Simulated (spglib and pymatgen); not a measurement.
An unreduced description of a crystal follows.

```
LiBH4
1.0
    6.95080     4.33804     0.00000
    0.00000     4.33804     0.00000
    0.00000    -4.33804     6.62037
B H Li
4 16 4
Direct
  0.07800   0.93720   0.27590
  0.57800   0.79380   0.63250
  0.68492   0.68688   0.13250
  0.18492   0.83028   0.77590
  0.98170   0.18773   0.43013
  0.78122   0.43635   0.97827
  0.47328   0.04584   0.77982
  0.18244   0.05839   0.27679
  0.28122   0.88821   0.93013
  0.18244   0.60891   0.27679
  0.08048   0.71087   0.77679
  0.78964   0.72948   0.27982
  0.28964   0.57824   0.62858
  0.68244   0.91321   0.63161
  0.68244   0.46373   0.63161
  0.97328   0.89460   0.12858
  0.58048   0.01517   0.13161
  0.58048   0.56569   0.13161
  0.48170   0.73587   0.47827
  0.08048   0.16035   0.77679
  0.22170   0.11271   0.59511
  0.72170   0.33089   0.31329
  0.54122   0.51137   0.81329
  0.04122   0.29319   0.09511
```

Question: Find the space group, the conventional cell and the occupied Wyckoff positions.

Answer: Orthorhombic, point group mmm, Pearson symbol oP24; the primitive cell holds 24 atoms. Sites, in one of the equivalent choices of origin:

Space group Pnma (No. 62); a = 6.951 Å, b = 4.338 Å, c = 6.620 Å, α = β = γ = 90.00°

| atom | site | symmetry | x | y | z |
|---|---|---|---|---|---|
| Li | 4c | .m. | 0.1598 | 0.2500 | 0.1091 |
| B | 4c | .m. | 0.3035 | 0.2500 | 0.4283 |
| H | 8d | 1 | 0.1990 | 0.0253 | 0.4274 |
| H | 4c | .m. | 0.0918 | 0.7500 | 0.0756 |
| H | 4c | .m. | 0.3998 | 0.2500 | 0.2741 |

Structure: Materials Project mp-30209, relaxed with DFT. Worked out with spglib and pymatgen to 0.01 Å.
